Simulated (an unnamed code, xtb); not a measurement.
One start, two levels: [Si(Me)Cl3]+ (intended: bonds 3 Cl–Si, 3 C–H, 1 C–Si), torsions set: H6-C1-Si2-Cl3 = 90 deg.

```xyz
8

C      0.2589    -0.7776     0.6752
Si    -0.2043     0.6135    -0.5328
Cl    -0.5190    -0.1494    -2.3795
Cl    -1.8914     1.5388     0.0909
Cl     1.2911     1.9722    -0.6304
H      1.3339    -0.9325     0.7036
H     -0.0672    -0.5466     1.6854
H     -0.2019    -1.7184     0.3875
```
Charge +1, spin multiplicity 2.

With GFN2-xTB as run in xtb 6.7.1 the first stationary point (minimum) lies 17.37 kJ/mol below the start; the intended bonds are there; point group C3v.

Problem. What does B3LYP (VWN5)/def2-TZVP, unrestricted as run in the unnamed code give from the same start?

Solution. The same connectivity: the first stationary point (minimum) lies 46.8 kJ/mol below the start; the intended bonds are there; point group C3v.
Distances (Å): C1–Si2 2.179, C1–H6 1.087, C1–H7 1.087, C1–H8 1.087, Si2–Cl3 1.996, Si2–Cl4 1.996, Si2–Cl5 1.996; angles (°): Si2–C1–H6 99.9, Si2–C1–H7 99.9, Si2–C1–H8 99.9, H6–C1–H7 117.1, H6–C1–H8 117.1, H7–C1–H8 117.1, C1–Si2–Cl3 101.2, C1–Si2–Cl4 101.2, C1–Si2–Cl5 101.2, Cl3–Si2–Cl4 116.3, Cl3–Si2–Cl5 116.3, Cl4–Si2–Cl5 116.4. GFN2-xTB: This xTB method has no spin polarisation; the multiplicity only sets the occupations.
B3LYP (VWN5): <S²> = 0.75. Bonds are judged by distance (1.2 times the sum of covalent radii, 1.32 for bridging hydrogen, 1.5 where pieces are held stiffly; atoms across a flat four-ring of two O, N, S or halogen bridges, and doubly bridged s-block atoms, are not joined).
